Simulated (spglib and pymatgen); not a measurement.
Cd₃(ClO)₂: a form to analyse

Cd₃(ClO)₂: monoclinic, a = 6.4298 Å, b = 6.7518 Å, c = 6.6989 Å, α = 90.00°, β = 115.84°, γ = 90.00°.

Q: Compute d for (3 -2 -1) and (013) and their interplanar angle.

A: d(3 -2 -1) = 1.799 Å, d(013) = 1.926 Å, angle between normals 92.8°; both lie in the zone [-5 -9 3].

Q: Give the spacings of the planes (0 3 -2) and (-1 2 -1) and the angle between them.

A: d(0 3 -2) = 1.803 Å, d(-1 2 -1) = 2.425 Å, angle between normals 22.3°; both lie in the zone [123].

Q: Give the spacings of the planes (233) and (213) and the angle between them.

A: d(233) = 1.183 Å, d(213) = 1.362 Å, angle between normals 20.1°; both lie in the zone [3 0 -2].

Coordinates from mp-29297 of the Materials Project (computed, not measured). Analysis: spglib and pymatgen, 0.01 Å.
